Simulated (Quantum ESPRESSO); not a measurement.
```
InNaF6H8N2
1.0
    0.00000     4.38369     4.38369
    4.38369     0.00000     4.38369
    4.38369     4.38369     0.00000
Na In H N F
1 1 8 2 6
Direct
  0.00000   0.00000   0.00000
  0.50000   0.50000   0.50000
  0.18221   0.18221   0.45337
  0.81779   0.81779   0.54663
  0.81779   0.54663   0.81779
  0.18221   0.45337   0.18221
  0.18221   0.18221   0.18221
  0.81779   0.81779   0.81779
  0.54663   0.81779   0.81779
  0.45337   0.18221   0.18221
  0.25000   0.25000   0.25000
  0.75000   0.75000   0.75000
  0.25826   0.25826   0.74174
  0.74174   0.74174   0.25826
  0.74174   0.25826   0.25826
  0.25826   0.74174   0.74174
  0.25826   0.74174   0.25826
  0.74174   0.25826   0.74174
```
The cell comes from the Materials Project (a computed structure). It is NaInH8(NF3)2 in Fm-3m; whether this form has been observed was not checked. Stability against distortions was not tested.

With PBE (a modified build of Quantum ESPRESSO; gradients by PAW reconstruction on its ground state; JTH PAW datasets, 30 Ha):

| quantity | PBE |
|---|---|
| Vzz F (a.u.) | 0.840 |

Cores are frozen. Against all-electron runs on small test molecules, this scheme's |Vzz| missed by −3 to +1 % on H, −6 to +4 % (−29 % in KF) on F.

What does the LDA, on its own JTH datasets and the same geometry, give?


| quantity | LDA | LDA − PBE |
|---|---|---|
| Vzz F (a.u.) | 0.863 | +0.022 |
